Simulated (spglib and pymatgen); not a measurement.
Space group R-3m, hexagonal axes (No. 166); a = b = 9.4190 Å, c = 7.3981 Å, α = β = 90.00°, γ = 120.00°

```json
[
 {"atom": "La", "site": "3a", "symmetry": "-3m", "x": "0.0000", "y": "0.0000", "z": "0.0000"},
 {"atom": "Co", "site": "18g", "symmetry": ".2", "x": "0.3658", "y": "0.3658", "z": "0.5000"},
 {"atom": "Co", "site": "18h", "symmetry": ".m", "x": "0.0918", "y": "0.1836", "z": "0.3702"},
 {"atom": "B", "site": "18h", "symmetry": ".m", "x": "0.1864", "y": "0.3729", "z": "0.0425"}
]
```

Decompose the zone-centre vibrations into irreducible representations and say which are IR or Raman active.

Point group -3m, 19 atoms in the primitive cell, 57 modes. Γ = 5A1g + 4A2g + 9Eg + 3A1u + 7A2u + 10Eu. Acoustic: A2u + Eu. IR active: 6A2u + 9Eu. Raman active: 5A1g + 9Eg. Silent: 4A2g + 3A1u. (Labels as in phonopy's character tables, standard setting.)

The structure is the DFT-relaxed one (GGA, GGA+U or r2SCAN) of Materials Project entry mp-1106274. Analysis: spglib and pymatgen, 0.01 Å.
